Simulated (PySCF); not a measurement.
Si(H)(F)(vinyl)(NH2) (C₂H₆FNSi), SMILES C=C[SiH](N)F.

Coordinates come from a ωB97X-D3(BJ)/def2-SVP optimisation. This is a generated structure with no PubChem entry under its InChIKey; it may be hypothetical. The values are those of a single conformer.

Two levels are set side by side: TDA-PBE/def2-SVPD (PySCF) and TDA-ωB97X/def2-SVPD (PySCF). Vertical, same geometry. The lowest singlet is HOMO→LUMO 99 % with PBE and HOMO−2→LUMO 80 % with the other functional; states are paired by order. Differences are taken from unrounded values.

| quantity | TDA-ωB97X |
|---|---|
| lowest singlet excitation (eV) | 6.89 |
| lowest triplet excitation (TDA) (eV) | 4.31 |
| first bright state (f over 0.05) (eV) | 7.76 |
| its oscillator strength | 0.59 |

Task: What does TDA-PBE give, and how far is it from TDA-ωB97X? (An estimate is asked for; the answer gives what the named calculation found.)

Result: 
```json
[
 {"quantity": "lowest singlet excitation (eV)", "TDA-PBE": "4.92", "TDA-PBE minus TDA-ωB97X": "-1.96"},
 {"quantity": "lowest triplet excitation (TDA) (eV)", "TDA-PBE": "4.33", "TDA-PBE minus TDA-ωB97X": "0.02"},
 {"quantity": "first bright state (f over 0.05) (eV)", "TDA-PBE": "6.87", "TDA-PBE minus TDA-ωB97X": "-0.89"},
 {"quantity": "its oscillator strength", "TDA-PBE": "0.14", "TDA-PBE minus TDA-ωB97X": "-0.45"}
]
```

Functionals without exact exchange tend to place singlet excitations lower, as here. Differences between two approximate levels are no errors against the true value.

Rough cost on one machine, each run with all the roots and properties that it gave: TDA-ωB97X against TDA-PBE about 4 times.
